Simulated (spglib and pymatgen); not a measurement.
Space group P6₃mc (No. 186); a = 3.8180 Å, b = 3.8180 Å, c = 6.0490 Å, α = 90.00°, β = 90.00°, γ = 120.00°

```
atom  site  symmetry       x       y       z
----  ----  --------  ------  ------  ------
Pm      2b       3m.  0.3333  0.6667  0.3833
H       2b       3m.  0.6667  0.3333  0.4917
```

**Question.** Which lines does a powder of this crystal give with neutron radiation (λ = 1.5401 Å)?

**Answer.** Simulated powder pattern, neutron, λ = 1.5401 Å (kinematic, ideal powder, no thermal factors, coherent scattering alone; the 30 strongest lines at most, above 1 %, up to 2θ = 90°):

```
2θ (°)  d (Å)  I/Imax (%)         hkl
------  -----  ----------  ----------
26.93   3.306         6.9  (1 0 -1 0)
29.50   3.025          15      (0002)
30.78   2.901         100  (1 0 -1 1)
40.37   2.232          13  (1 0 -1 2)
47.58   1.909         9.7  (1 1 -2 0)
53.14   1.722          20  (1 0 -1 3)
55.52   1.653         1.9  (2 0 -2 0)
56.98   1.614          28  (1 1 -2 2)
57.75   1.595          33  (2 0 -2 1)
61.22   1.512         7.1      (0004)
64.12   1.451         5.9  (2 0 -2 2)
68.10   1.375         9.2  (1 0 -1 4)
74.07   1.278          12  (2 0 -2 3)
76.07   1.250         2.4  (2 1 -3 0)
77.98   1.224          44  (2 1 -3 1)
81.03   1.185          30  (1 1 -2 4)
83.63   1.155         8.5  (2 1 -3 2)
85.34   1.136         6.7  (1 0 -1 5)
87.28   1.116         6.9  (2 0 -2 4)
88.64   1.102         4.1  (3 0 -3 0)
```

Structure: Materials Project mp-863656, relaxed with DFT. By spglib and pymatgen, symprec 0.01 Å.
